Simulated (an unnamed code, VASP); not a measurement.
# Cross-check of Al3Au between VASP and the unnamed code, part 2 of 2

Wanted: the spread between two codes on one cell, functional and k mesh. The cell is taken from a series of runs on this material, whose earlier steps may have relaxed, scaled, displaced or heated it; both programs get it as it stands.

VASP 6.6.1 and the unnamed code.

So far: Set-up; the unnamed code: single point, PBE.

## 3. VASP: single point, PBE

Level of this step: PBE; plane waves and PAW (Au, Al) (VASP).

The same cell, functional, mesh and smearing now go to VASP, with its own data sets.

Lines of VASP's logs that name or quote its potential files are left out.

INCAR reads:

```
SYSTEM = Al3Au
PREC = Accurate
ENCUT = 400
EDIFF = 1E-06
NELM = 120
ISMEAR = -1
SIGMA = 0.05
LREAL = .FALSE.
ALGO = Normal
GGA = PE
NBANDS = 84
LASPH = .TRUE.
LORBIT = 11
LWAVE = .FALSE.
LCHARG = .FALSE.
ISIF = 2
GGA_COMPAT = .FALSE.
KPAR = 4
```

POSCAR reads:

```
Al3Au
1.0
    8.0800000000      0.0000000000      0.0000000000
    0.0000000000      5.7134227920      0.0000000000
    0.0000000000      0.0000000000     21.1417784900
Au Al
6 18
Direct
    0.9995258674      0.9994889496      0.6578912752
    0.4991008617      0.0008673258      0.6572387698
    0.9979165544      0.5008673440      0.6593694375
    0.2504741326      0.2505110504      0.3421087248
    0.7508991383      0.2491326742      0.3427612302
    0.2520834456      0.7491326560      0.3406305625
    0.5001811119      0.5027806561      0.6665500421
    0.2479139507      0.2534469403      0.6090354594
    0.7510125869      0.2529629333      0.6086007225
    0.2479163819      0.7476597324      0.6082884584
    0.7510109589      0.7482915761      0.6090697626
    0.0000000000      0.0000000000      0.5337804050
    0.5000000000      0.0000000000      0.5337804050
    0.0000000000      0.5000000000      0.5337804050
    0.5000000000      0.5000000000      0.5337804050
    0.2500000000      0.2500000000      0.4662195950
    0.7500000000      0.2500000000      0.4662195950
    0.2500000000      0.7500000000      0.4662195950
    0.7500000000      0.7500000000      0.4662195950
    0.0020860493      0.9965530597      0.3909645406
    0.4989874131      0.9970370667      0.3913992775
    0.0020836181      0.5023402676      0.3917115416
    0.4989890411      0.5017084239      0.3909302374
    0.7498188881      0.7472193439      0.3334499579
```

KPOINTS reads:

```
Automatic mesh
0
Gamma
6 8 1
0 0 0
```

PAW data sets: Au and Al (PBE family, release 64).

The run is started by

```
mpirun -np 4 vasp_std
```

Numbers of over 12 decimals in the logs are rounded to 6 here.

What it wrote:

```text
[banner, memory and clock lines left out]
running    4 mpi-ranks, on    1 nodes
 distrk:  each k-point on    1 cores,    4 groups
 distr:  one band on    1 cores,    1 groups

 POSCAR found type information on POSCAR AuAl
 POSCAR found :  2 types and      24 ions
|                                                                             |
|               ----> ADVICE to this user running VASP <----                  |
|                                                                             |
|     You have a (more or less) 'large supercell' and for larger cells it     |
|     might be more efficient to use real-space projection operators.         |
|     Therefore, try LREAL= Auto in the INCAR file.                           |
|     Mind: For very accurate calculation, you might also keep the            |
|     reciprocal projection scheme (i.e. LREAL=.FALSE.).                      |
|                                                                             |

 LDA part: xc-table for (Slater+PW92), standard interpolation
 POSCAR, INCAR and KPOINTS ok, starting setup
 FFT: planning ... GRIDC
 FFT: planning ... GRID_SOFT
 FFT: planning ... GRID
 WAVECAR not read
 entering main loop
       N       E                     dE             d eps       ncg     rms          rms(c)
DAV:   1     0.537000724058E+03    0.53700E+03   -0.37204E+04  4368   0.905E+02
DAV:   2    -0.457109094339E+02   -0.58271E+03   -0.53871E+03  5608   0.186E+02
DAV:   3    -0.949729215245E+02   -0.49262E+02   -0.47009E+02  5504   0.498E+01
DAV:   4    -0.966278357580E+02   -0.16549E+01   -0.16422E+01  5928   0.963E+00
DAV:   5    -0.966855335831E+02   -0.57698E-01   -0.57624E-01  6048   0.182E+00    0.203E+01
DAV:   6    -0.885014755546E+02    0.81841E+01   -0.83098E+01  4696   0.393E+01    0.186E+01
DAV:   7    -0.865068889044E+02    0.19946E+01   -0.10671E+01  4720   0.128E+01    0.958E+00
DAV:   8    -0.862023021177E+02    0.30459E+00   -0.36647E+00  5112   0.780E+00    0.226E+00
DAV:   9    -0.861006168240E+02    0.10169E+00   -0.43380E-01  4992   0.311E+00    0.881E-01
DAV:  10    -0.860870135755E+02    0.13603E-01   -0.99223E-02  5520   0.125E+00    0.449E-01
DAV:  11    -0.860873681772E+02   -0.35460E-03   -0.71378E-03  5360   0.355E-01    0.161E-01
DAV:  12    -0.860874778797E+02   -0.10970E-03   -0.12958E-03  5248   0.170E-01    0.450E-02
DAV:  13    -0.860875314870E+02   -0.53607E-04   -0.19074E-04  5456   0.454E-02    0.313E-02
DAV:  14    -0.860877675852E+02   -0.23610E-03   -0.24843E-04  4784   0.339E-02    0.183E-02
DAV:  15    -0.860878772647E+02   -0.10968E-03   -0.16561E-05  5288   0.160E-02    0.813E-03
DAV:  16    -0.860879934160E+02   -0.11615E-03   -0.24098E-05  4680   0.883E-03    0.652E-03
DAV:  17    -0.860880279546E+02   -0.34539E-04   -0.12078E-05  4048   0.613E-03    0.310E-03
DAV:  18    -0.860880529200E+02   -0.24965E-04   -0.18936E-06  3864   0.377E-03    0.190E-03
DAV:  19    -0.860880978698E+02   -0.44950E-04   -0.39324E-06  3752   0.227E-03    0.220E-03
DAV:  20    -0.860881344746E+02   -0.36605E-04   -0.11237E-06  3492   0.303E-03    0.140E-03
DAV:  21    -0.860881501639E+02   -0.15689E-04   -0.42505E-07  3380   0.219E-03    0.327E-04
DAV:  22    -0.860881556765E+02   -0.55127E-05   -0.16210E-07  3220   0.733E-04    0.249E-04
DAV:  23    -0.860881573041E+02   -0.16275E-05   -0.64857E-08  3152   0.429E-04    0.991E-05
DAV:  24    -0.860881575441E+02   -0.24002E-06   -0.17061E-08  2832   0.274E-04
   1 F= -.86088158E+02 E0= -.86052031E+02  d E =-.722534E-01
```

Parts of OUTCAR (step 3):

```text
ion  position               nearest neighbor table
   1  1.000  0.999  0.658-  12 2.62  11 2.68  10 2.68   8 2.68   9 2.69   3 2.85   3 2.86
   2  0.499  0.001  0.657-  13 2.61   8 2.69  11 2.69   9 2.70  10 2.70   7 2.85   7 2.87
   3  0.998  0.501  0.659-  14 2.66  11 2.67   9 2.67   8 2.69  10 2.69   1 2.85   1 2.86
   4  0.250  0.251  0.342-  16 2.62  23 2.68  22 2.68  20 2.68  21 2.69   6 2.85   6 2.86
   5  0.751  0.249  0.343-  17 2.61  20 2.69  23 2.69  21 2.70  22 2.70  24 2.85  24 2.87
   6  0.252  0.749  0.341-  18 2.66  23 2.67  21 2.67  20 2.69  22 2.69   4 2.85   4 2.86
   7  0.500  0.503  0.667-  11 2.75  10 2.76   9 2.77   8 2.77  15 2.81   2 2.85   2 2.87
   8  0.248  0.253  0.609-   1 2.68   3 2.69   2 2.69   7 2.77  10 2.82  10 2.89  14 2.92  12 2.94
                            15 2.94  13 2.96  16 3.02
   9  0.751  0.253  0.609-   3 2.67   1 2.69   2 2.70   7 2.77  11 2.83  11 2.88  14 2.92  15 2.93
                            12 2.94  13 2.95  17 3.01
  10  0.248  0.748  0.608-   1 2.68   3 2.69   2 2.70   7 2.76   8 2.82   8 2.89  14 2.91  12 2.93
                            15 2.94  13 2.95  18 3.00
  11  0.751  0.748  0.609-   3 2.67   1 2.68   2 2.69   7 2.75   9 2.83   9 2.88  14 2.93  12 2.94
                            15 2.94  13 2.95  19 3.02
  12  0.000  0.000  0.534-   1 2.62  16 2.86  17 2.86  18 2.86  19 2.86  14 2.86  14 2.86  10 2.93
                             9 2.94   8 2.94  11 2.94  20 3.02
  13  0.500  0.000  0.534-   2 2.61  16 2.86  17 2.86  18 2.86  19 2.86  15 2.86  15 2.86   9 2.95
                            10 2.95  11 2.95   8 2.96  21 3.01
  14  0.000  0.500  0.534-   3 2.66  16 2.86  17 2.86  18 2.86  19 2.86  12 2.86  12 2.86  10 2.91
                             8 2.92   9 2.92  11 2.93  22 3.00
  15  0.500  0.500  0.534-   7 2.81  16 2.86  17 2.86  18 2.86  19 2.86  13 2.86  13 2.86   9 2.93
                            10 2.94  11 2.94   8 2.94  23 3.02
  16  0.250  0.250  0.466-   4 2.62  12 2.86  13 2.86  14 2.86  15 2.86  18 2.86  18 2.86  22 2.93
                            21 2.94  20 2.94  23 2.94   8 3.02
  17  0.750  0.250  0.466-   5 2.61  12 2.86  13 2.86  14 2.86  15 2.86  19 2.86  19 2.86  21 2.95
                            22 2.95  23 2.95  20 2.96   9 3.01
  18  0.250  0.750  0.466-   6 2.66  12 2.86  13 2.86  14 2.86  15 2.86  16 2.86  16 2.86  22 2.91
                            20 2.92  21 2.92  23 2.93  10 3.00
  19  0.750  0.750  0.466-  24 2.81  13 2.86  14 2.86  15 2.86  12 2.86  17 2.86  17 2.86  21 2.93
                            22 2.94  23 2.94  20 2.94  11 3.02
  20  0.002  0.997  0.391-   4 2.68   6 2.69   5 2.69  24 2.77  22 2.82  22 2.89  18 2.92  16 2.94
                            19 2.94  17 2.96  12 3.02
  21  0.499  0.997  0.391-   6 2.67   4 2.69   5 2.70  24 2.77  23 2.83  23 2.88  18 2.92  19 2.93
                            16 2.94  17 2.95  13 3.01
  22  0.002  0.502  0.392-   4 2.68   6 2.69   5 2.70  24 2.76  20 2.82  20 2.89  18 2.91  16 2.93
                            19 2.94  17 2.95  14 3.00
  23  0.499  0.502  0.391-   6 2.67   4 2.68   5 2.69  24 2.75  21 2.83  21 2.88  18 2.93  16 2.94
                            19 2.94  17 2.95  15 3.02
  24  0.750  0.747  0.333-  23 2.75  22 2.76  21 2.77  20 2.77  19 2.81   5 2.85   5 2.87

  LATTYP: Found a simple orthorhombic cell.
 ALAT       =     5.7134227920
 B/A-ratio  =     1.4142135624
 C/A-ratio  =     3.7003700338

 Subroutine GETGRP returns: Found  2 space group operations
 (whereof  1 operations were pure point group operations)

The static configuration has the point symmetry C_1 .
 The point group associated with its full space group is S_2 .

 Found     26 irreducible k-points:

   k-points           NKPTS =     26   k-points in BZ     NKDIM =     26   number of bands    NBANDS=     84

   dimension x,y,z NGX =    54 NGY =   40 NGZ =  140
   dimension x,y,z NGXF=   108 NGYF=   80 NGZF=  280

   ENCUT  =  400.0 eV  29.40 Ry    5.42 a.u.  13.18  9.32 34.48*2*pi/ulx,y,z

   NELECT =     120.0000    total number of electrons

 k-points in reciprocal lattice and weights: Automatic mesh
   0.00000000  0.00000000  0.00000000       0.021
   0.16666667  0.00000000  0.00000000       0.042
   0.33333333  0.00000000  0.00000000       0.042
   0.50000000  0.00000000  0.00000000       0.021
   0.00000000  0.12500000  0.00000000       0.042
   0.16666667  0.12500000  0.00000000       0.042
  -0.16666667  0.12500000  0.00000000       0.042
   0.33333333  0.12500000  0.00000000       0.042
  -0.33333333  0.12500000  0.00000000       0.042
[...]
0.33333333  0.50000000  0.00000000       0.042
   0.50000000  0.50000000  0.00000000       0.021

 average (electrostatic) potential at core
       1 -73.4487       2 -73.6472       3 -73.4033       4 -73.4487       5 -73.6472
       6 -73.4033       7 -79.9513       8 -80.0311       9 -80.0454      10 -80.0132
      11 -80.0437      12 -79.8978      13 -79.9477      14 -79.8745      15 -79.7810
      16 -79.8978      17 -79.9477      18 -79.8745      19 -79.7810      20 -80.0311
      21 -80.0454      22 -80.0132      23 -80.0437      24 -79.9513

 E-fermi :   0.8462

 k-point     1 :       0.0000    0.0000    0.0000
  band No.  band energies     occupation
    ...
     58      -0.1286      2.00000
     59       0.3603      1.99988
     60       0.4271      1.99954
     61       0.5078      1.99770
     62       0.7445      1.76869
     63       1.3511      0.00008
     64       1.4393      0.00001
     65       1.7246      0.00000
     66       1.8818      0.00000
     67       2.2050      0.00000
    ...

 k-point     2 :       0.1667    0.0000    0.0000
  band No.  band energies     occupation
    ...
     57       0.0204      2.00000
     58       0.1217      2.00000
     59       0.1343      2.00000
     60       0.3094      1.99996
     61       0.3672      1.99986
     62       1.1204      0.00828
     63       1.3123      0.00018
     64       1.4904      0.00001
     65       1.5920      0.00000
     66       1.6945      0.00000
    ...

 k-point     3 :       0.3333    0.0000    0.0000
  band No.  band energies     occupation
    ...
     58      -0.0294      2.00000
     59       0.3943      1.99976
     60       0.4044      1.99971
     61       0.8535      0.92737
     62       0.8927      0.56631
     63       1.1108      0.01002
     64       1.2114      0.00135
     65       1.2298      0.00093
     66       1.6684      0.00000
     67       1.7702      0.00000
    ...

  Total       -1.8477967     -5.9702282     -2.5610383      0.0152864     -0.1647375      0.1825514
  in kB       -3.0333012     -9.8005911     -4.2041424      0.0250938     -0.2704294      0.2996722
  external PRESSURE =      -5.6793449 kB  Pullay stress =       0.0000000 kB

  energy-cutoff  :      400.00
  volume of cell :      976.00
      direct lattice vectors                 reciprocal lattice vectors
     8.080000000  0.000000000  0.000000000     0.123762376  0.000000000  0.000000000
     0.000000000  5.713422792  0.000000000     0.000000000  0.175026431  0.000000000
     0.000000000  0.000000000 21.141778490     0.000000000  0.000000000  0.047299710

 POSITION                                       TOTAL-FORCE (eV/Angst)
 -----------------------------------------------------------------------------------
      8.07617      5.71050     13.90899         0.007431      0.023398      0.015424
      4.03273      0.00496     13.89520         0.009945     -0.007918     -0.011234
      8.06317      2.86167     13.94024         0.014856     -0.017741     -0.037691
      2.02383      1.43128      7.23279        -0.007431     -0.023398     -0.015424
      6.06727      1.42340      7.24658        -0.009945      0.007918      0.011234
      2.03683      4.28011      7.20154        -0.014856      0.017741      0.037691
      4.04146      2.87260     14.09205         0.001988     -0.023906      0.028292
      2.00314      1.44805     12.87609        -0.002211      0.034879      0.030821
      6.06818      1.44528     12.86690         0.003102      0.037574      0.078881
      2.00316      4.27170     12.86030        -0.008537     -0.035826      0.029442
      6.06817      4.27531     12.87682         0.002024     -0.038182      0.049393
      0.00000      0.00000     11.28507         0.013324      0.019110     -0.677415
      4.04000      0.00000     11.28507        -0.042923      0.008066     -0.611771
      0.00000      2.85671     11.28507         0.026512     -0.012214     -0.686393
      4.04000      2.85671     11.28507        -0.010133      0.003885     -0.323254
      2.02000      1.42836      9.85671        -0.013324     -0.019110      0.677415
      6.06000      1.42836      9.85671         0.042923     -0.008066      0.611771
      2.02000      4.28507      9.85671        -0.026512      0.012214      0.686393
      6.06000      4.28507      9.85671         0.010133     -0.003885      0.323254
      0.01686      5.69373      8.26569         0.002211     -0.034879     -0.030821
      4.03182      5.69649      8.27488        -0.003102     -0.037574     -0.078881
      0.01684      2.87008      8.28148         0.008537      0.035826     -0.029442
      4.03183      2.86647      8.26496        -0.002024      0.038182     -0.049393
      6.05854      4.26918      7.04973        -0.001988      0.023906     -0.028292
 -----------------------------------------------------------------------------------
    total drift:                                0.000000     -0.000000     -0.000000

  FREE ENERGIE OF THE ION-ELECTRON SYSTEM (eV)
  ---------------------------------------------------
  free  energy   TOTEN  =       -86.0881575441 eV

  energy  without entropy=      -86.0159041545  energy(sigma->0) =      -86.05203085

 total charge
# of ion       s       p       d       tot
------------------------------------------
    1        0.688   0.364   8.687   9.739
    2        0.691   0.382   8.663   9.736
    3        0.686   0.363   8.687   9.736
    4        0.688   0.364   8.687   9.739
    5        0.691   0.382   8.663   9.736
    6        0.686   0.363   8.687   9.736
    7        0.465   0.296   0.000   0.761
    8        0.419   0.328   0.000   0.748
    9        0.419   0.329   0.000   0.748
   10        0.419   0.330   0.000   0.749
   11        0.418   0.331   0.000   0.748
   12        0.425   0.333   0.000   0.758
   13        0.419   0.335   0.000   0.755
   14        0.427   0.334   0.000   0.761
   15        0.425   0.337   0.000   0.762
   16        0.425   0.333   0.000   0.758
   17        0.419   0.335   0.000   0.755
   18        0.427   0.334   0.000   0.761
   19        0.425   0.337   0.000   0.762
   20        0.419   0.328   0.000   0.748
   21        0.419   0.329   0.000   0.748
   22        0.419   0.330   0.000   0.749
   23        0.418   0.331   0.000   0.748
   24        0.465   0.296   0.000   0.761
--------------------------------------------------
tot         11.801   8.129  52.072  72.002

[... 3 further parts left out ...]
```

## 4. Comparison

Known differences besides the potentials themselves: the data sets hold 168 valence electrons in the unnamed code (on its default PAW (the set named soft_2) files) and 120 in VASP; the cutoff is 420 eV in the unnamed code and 400 eV in VASP. Total energies have different zeros and are not compared.

Forces on 10 of the 24 atoms, those with the largest forces and the largest differences (eV/Å; atoms numbered as in POSCAR):

| atom | unnamed code x, y, z | VASP x, y, z |
| --- | --- | --- |
| Au1 | 0.007, 0.024, 0.023 | 0.007, 0.023, 0.015 |
| Au3 | 0.014, -0.018, -0.031 | 0.015, -0.018, -0.038 |
| Au4 | -0.007, -0.024, -0.023 | -0.007, -0.023, -0.015 |
| Al12 | 0.014, 0.019, -0.681 | 0.013, 0.019, -0.677 |
| Al13 | -0.043, 0.008, -0.616 | -0.043, 0.008, -0.612 |
| Al14 | 0.027, -0.012, -0.691 | 0.027, -0.012, -0.686 |
| Al15 | -0.011, 0.004, -0.323 | -0.010, 0.004, -0.323 |
| Al16 | -0.014, -0.019, 0.681 | -0.013, -0.019, 0.677 |
| Al17 | 0.043, -0.008, 0.616 | 0.043, -0.008, 0.612 |
| Al18 | -0.027, 0.012, 0.691 | -0.027, 0.012, 0.686 |

The forces differ by 2.6 meV/Å r.m.s., which is 1.3 % of the r.m.s. force of 0.199 eV/Å (both taken over all components). Where the cell holds vacuum, a pressure given here is an average over it and none of the material.

## 5. Outcome

```json
{
  "r.m.s. force difference (single point, PBE)": "2.6 meV/Å"
}
```

What this shows: The r.m.s. force difference is 2.6 meV/Å (single point, PBE), within the 12 meV/Å picked in this series as the mark of a large difference. The data sets hold unlike numbers of valence electrons (168 in the unnamed code and 120 in VASP), so part of the differences may come from the potentials. How closely two codes agree says nothing of how well the functional describes the real material.

[Lines on the potential files, build, host, timing and source positions are cut from VASP's logs without a mark.]

[Logs are printed without paths, hosts, clocks, repeated set-up lines and the standing remarks that a program may print on its own settings, such as how far it seeks lower states.]

[Hosts, paths, dates, database ids (printed as entryN), source tags and the programs' standing remarks are cut or masked in the printed files.]

[VASP runs that did not converge can be left out without a line of their own.]
